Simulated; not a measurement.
A user runs the unnamed code on RuSi (P2_13, 8 atoms in the cell) and asks whether the run is sound. The aim is a self-consistent single point with DFT, PBE, plane waves, PAW files.

Cell that was meant: a = 4.8006 Å, b = 4.8006 Å, c = 4.8006 Å, α = 90.00°, β = 90.00°, γ = 90.00°.

Part of the input:

```yaml
crystal:
  lattice:
    - [2.54035800, 0.00000000, 0.00000000]
    - [0.00000000, 2.54035800, 0.00000000]
    - [0.00000000, 0.00000000, 2.54035800]
  atoms:
    - { symbol: Si, position: [0.16200000, 0.33800000, 0.66200000] }
    - { symbol: Si, position: [0.66200000, 0.16200000, 0.33800000] }
```

Log, with long lists cut:

```
WARN dft: RAYON_NUM_THREADS=1 ignored (pool sized by the plan → 1); use --threads N
Pseudopotentials: kind: paw
   [... lines left out ...]
Symmetry: 12 space group operations
Space group: P213 (ITA 198), of the structure as read, at distance tolerance 2.5e-5 Å
k-points: 24 of 216 (time reversal used)
Initial density: superposition of atomic densities (chi_scale 0.1, normalization cell, long waves kept (reshape's long-wave potential 0.00 eV rms))
Initial wavefunctions: pseudopotential atomic-orbital guess
Eigensolver: davidson
Functional: x = pbe(κ = 0.804, μ = 0.2195149727645171), c = pbe(β = 0.06672455060314922)
SCF iter   1: F=—  HF=-25030.321641 eV  |F-HF|=—  |Δ(HF+E_count)|=         —  Δρ=6.25e-1  dr2=2.35e1  ethr=3.10e-3  ⟨swp⟩=39.9  Hψ=18365  notcnv=0
all-band conjugate gradients solve this SCF's bands
preconditioner: auto → Resta (q_TF=auto, 3.553 Å⁻¹)
SCF iter   2: F=—  HF=-25038.442607 eV  |F-HF|=—  |Δ(HF+E_count)|=    8.12e0  Δρ=3.11e-1  dr2=5.52e0  ethr=3.10e-3  ⟨swp⟩=10.5  Hψ=6672  notcnv=0  defer=70
   [... lines left out ...]
SCF iter   5: F=—  HF=-25043.616685 eV  |F-HF|=—  |Δ(HF+E_count)|=   4.41e-5  Δρ=6.63e-4  dr2=2.55e-5  ethr=1.49e-6  ⟨swp⟩=7.8  Hψ=5500  notcnv=0  defer=67
SCF iter   6: F=—  HF=-25043.616709 eV  |F-HF|=—  |Δ(HF+E_count)|=   2.44e-5  Δρ=1.03e-4  dr2=4.51e-7  ethr=3.19e-8  ⟨swp⟩=10.0  Hψ=6361  notcnv=0  defer=67
SCF iter   7: F=-25043.616710 eV  HF=-25043.616710 eV  |F-HF|=7.92e-9  |Δ(HF+E_count)|=   7.32e-7  Δρ=1.35e-5  dr2=1.06e-8  ethr=1.25e-10  ⟨swp⟩=87.9  Hψ=32293  notcnv=0
SCF 1 converged in 7 iterations: F = -25043.616710 eV  dr2 = 1.06e-8
Free energy (F): -25043.616710 eV
Internal energy: -25043.616602 eV  (E = F + TS)
E sigma→0 (E₀):  -25043.616656 eV
Entropy (-TS):   -0.000108 eV (-0.013 meV/atom)
Fermi energy:    115.269832 eV
--- Forces (eV/Å), atoms counted from 1 ---
  atom   1  Si   -18.19900414    18.19900414   -18.19900414
  atom   2  Si   -18.19900414   -18.19900414    18.19900414
  atom   3  Si    18.19900414    18.19900414    18.19900414
  atom   4  Si    18.19900414   -18.19900414   -18.19900414
  atom   5  Ru   -37.50719941    37.50719941   -37.50719941
  atom   6  Ru   -37.50719941   -37.50719941    37.50719941
  atom   7  Ru    37.50719941    37.50719941    37.50719941
  atom   8  Ru    37.50719941   -37.50719941   -37.50719941
--- Stress (GPa, compression-positive) ---
    16187.951367      -0.000000       0.000000
       -0.000000   16187.951367       0.000000
        0.000000       0.000000   16187.951367
  P = ⅓ Tr σ = 16187.9514 GPa (161879.514 kbar)
  The stress holds the Pulay correction. Without it, at fixed plane waves, as pw.x and ABINIT print it: P = 16154.7074 GPa
```

**Question.** Can these results be used? Check the input.

**Answer.** The run is not sound. The fault is this: lattice multiplied by the bohr radius once too often. 1 bohr is 0.529 Å, so a mix-up scales every length by 1.89 or 0.529 and the volume by 6.75 or 0.148. To fix it, give the lengths in the unit that the key or card expects. The run converged in 7 iterations without an error; against the sound input the free energy rises by 127 eV/atom, the pressure goes from -8.66 to 16190 GPa and the largest force goes from 0.203 to 64.96 eV/Å.

An input that runs soundly differs in these lines (not the only fix; some lines may just follow from the change or write a value another way):
```diff
-    - [2.54035800, 0.00000000, 0.00000000]
-    - [0.00000000, 2.54035800, 0.00000000]
-    - [0.00000000, 0.00000000, 2.54035800]
+    - [4.80058000, 0.00000000, 0.00000000]
+    - [0.00000000, 4.80058000, 0.00000000]
+    - [0.00000000, 0.00000000, 4.80058000]
```

With that input, the run converged in 8 iterations: free energy E − TS (on the zero of these files) -26063.1134 eV; top of the valence band (on the code's own zero) 16.75 eV; gap on the k-point mesh 0.24 eV; pressure -8.66 GPa; largest force (vector length) 0.203 eV/Å (DFT, PBE, plane waves, PAW files).

On the sound input: the starting cell has typed, rounded lattice constants, without a prior relaxation at this level. Its lattice was rescaled by a random factor within 2.5 % of one. Spin polarisation is off. With a pressure of about -9 GPa the cell is away from its equilibrium volume at this level. The unnamed code's pressure includes its estimate of the finite-basis (Pulay) stress.
